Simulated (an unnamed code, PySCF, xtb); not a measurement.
Reaction (SMILES): C1=CCC1 [cyclobutene] + 4 C (CH4) -> C=C (C2H4) [ethene] + 3 CC (C2H6) [ethane]
Structures are relaxed separately at B3LYP-D3(BJ)/def2-TZVP in the unnamed code, one conformer each, not searched for the lowest.

Quantity: bond separation energy (enthalpy at 298 K, with B3LYP-D3(BJ) rigid-rotor harmonic-oscillator terms from PySCF), in kcal/mol. Cores are frozen in the correlated levels unless marked. No spin-orbit coupling. Non-relativistic. CBS(X,Y): correlation extrapolated as X^-3; Hartree-Fock from the larger set. [CCSD(T)-MP2]/basis is that difference in the basis named.

From measured enthalpies of formation at 298 K: -13.8 kcal/mol (C1=CCC1 37.5, ATcT 1.112; C (CH4) -17.8, ATcT 1.112; C=C (C2H4) 12.6, ATcT 1.112; CC (C2H6) -20.0, ATcT 1.112). It holds spin-orbit effects, and any other conformers, which the calculations lack, and core correlation, which the frozen-core levels lack.

```csv
level,program,bond separation energy (kcal/mol),error against measurement
GFN2-xTB,xtb,-9.3,4.5
PBE-D3(BJ)/def2-TZVPD,unnamed code + dftd3,-14.2,-0.4
PBE0-D3(BJ)/def2-TZVP,unnamed code + dftd3,-15.8,-2.0
PBE0/def2-TZVPD,unnamed code,-15.3,-1.5
MP2/aug-cc-pVDZ,unnamed code,-15.9,-2.1
CCSD/6-31G,unnamed code,-19.7,-5.9
"RI-MP2/CBS(cc-pVTZ,cc-pVQZ)+[CCSD(T)-MP2]/cc-pVTZ",unnamed code,-15.4,-1.6
```

Nearest to the measured value here: PBE-D3(BJ)/def2-TZVPD; farthest: CCSD/6-31G.
